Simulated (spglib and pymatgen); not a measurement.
Total pair distribution g(r) of the ideal crystal, all pairs weighted alike, broadened by a Gaussian of σ = 0.08 Å:

```
r (Å) | g(r)
      1.4 |  0.00
      1.5 | # 0.06
      1.6 | ##### 0.48
      1.7 | ######### 0.82
      1.8 | ### 0.29
      1.9 |  0.02
      2.0 |  0.00
      2.1 |  0.01
      2.2 | ### 0.26
      2.3 | ################### 1.68
      2.4 | ############################## 2.68
      2.5 | ############ 1.10
      2.6 | # 0.11
      2.7 |  0.01
      2.8 | # 0.12
      2.9 | ####### 0.64
      3.0 | ########### 1.02
      3.1 | ########## 0.86
      3.2 | ############ 1.09
      3.3 | ############## 1.23
      3.4 | ############### 1.39
      3.5 | ############### 1.30
      3.6 | ############ 1.09
      3.7 | ################### 1.72
      3.8 | ######################### 2.27
      3.9 | ###################### 1.93
      4.0 | ############## 1.29
      4.1 | ############## 1.23
      4.2 | ############ 1.04
      4.3 | ###### 0.57
      4.4 | ##### 0.41
      4.5 | ##### 0.46
      4.6 | ########## 0.92
      4.7 | ############## 1.25
      4.8 | ########## 0.86
      4.9 | ###### 0.58
      5.0 | ##### 0.48
      5.1 | ###### 0.53
      5.2 | ######## 0.67
      5.3 | ####### 0.62
      5.4 | ####### 0.59
      5.5 | ######## 0.68
      5.6 | ######## 0.70
      5.7 | ######### 0.78
      5.8 | ########### 1.00
      5.9 | ############# 1.15
      6.0 | ############## 1.28
```

**Question.** Which structure gives this pair distribution?
A. NbTe4Cl4O, P-1 (No. 2), a = 8.1417 Å, b = 12.4918 Å, c = 12.9429 Å, α = 81.25°, β = 82.18°, γ = 78.72°
B. TeMoCl7O, P2₁/c (No. 14), a = 7.5745 Å, b = 13.0703 Å, c = 12.0966 Å, α = γ = 90.00°, β = 94.52°
C. Zr2Te4Cl2O11, P-1 (No. 2), a = 7.8316 Å, b = 9.5240 Å, c = 10.3855 Å, α = 111.19°, β = 108.06°, γ = 98.31°
D. Na2Te4MoO12, C2/c (No. 15), a = 17.5316 Å, b = 5.9499 Å, c = 11.4720 Å, α = γ = 90.00°, β = 105.22°

**Answer.** B, TeMoCl7O, P2₁/c (No. 14), a = 7.5745 Å, b = 13.0703 Å, c = 12.0966 Å, α = γ = 90.00°, β = 94.52°

Other candidates: Na2Te4MoO12, DFT-relaxed, Materials Project mp-541918; NbTe4Cl4O, DFT-relaxed, Materials Project mp-1204459; Zr2Te4Cl2O11, DFT-relaxed, Materials Project mp-1202980.

Structure: Materials Project mp-616455, relaxed with DFT. Worked out with spglib and pymatgen to 0.01 Å.
